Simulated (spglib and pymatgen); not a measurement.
**YPO4 in I4₁/amd**

```cif
data_O16P4Y4
_chemical_formula_sum 'Y4 P4 O16'
_space_group_name_H-M_alt 'I41/amd :1'
_space_group_IT_number 141
_space_group_name_Hall 'I 4bw 2bw -1bw'
_cell_length_a 6.88984
_cell_length_b 6.88984
_cell_length_c 6.02375
_cell_angle_alpha 90.000
_cell_angle_beta 90.000
_cell_angle_gamma 90.000
loop_
_atom_site_label
_atom_site_type_symbol
_atom_site_symmetry_multiplicity
_atom_site_Wyckoff_symbol
_atom_site_fract_x
_atom_site_fract_y
_atom_site_fract_z
_atom_site_occupancy
Y1 Y 4 a 0.00000 0.00000 0.00000 1
P1 P 4 b 0.00000 0.00000 0.50000 1
O1 O 16 h 0.32535 0.00000 0.09105 1
```

### Question
Decompose the zone-centre vibrations into irreducible representations and say which are IR or Raman active.

### Answer
Point group 4/mmm, 12 atoms in the primitive cell, 36 modes. Γ = 2A1g + A2g + 4B1g + B2g + 5Eg + A1u + 4A2u + B1u + 2B2u + 5Eu. Acoustic: A2u + Eu. IR active: 3A2u + 4Eu. Raman active: 2A1g + 4B1g + B2g + 5Eg. Silent: A2g + A1u + B1u + 2B2u. (Labels as in phonopy's character tables, standard setting.)

### Question
Can this crystal be polar, piezoelectric or chiral, and how many independent tensor components has it?

### Answer
| Property | Result |
|---|---|
| Point group | 4/mmm |
| Centre of inversion | yes |
| Chiral (Sohncke) group | no |
| Spontaneous polarisation | forbidden |
| Dielectric tensor | 2 independent; non-zero ε11, ε22, ε33 |
| Piezoelectric tensor | all zero |
| Elastic tensor | 6 independent; non-zero C11, C12, C13, C22, C23, C33, C44, C55, C66 |

(Cartesian frame: a along x, b in the xy plane; Voigt indices.)

Structure: Materials Project mp-5132, relaxed with DFT. (spglib and pymatgen; tolerance 0.01 Å.)
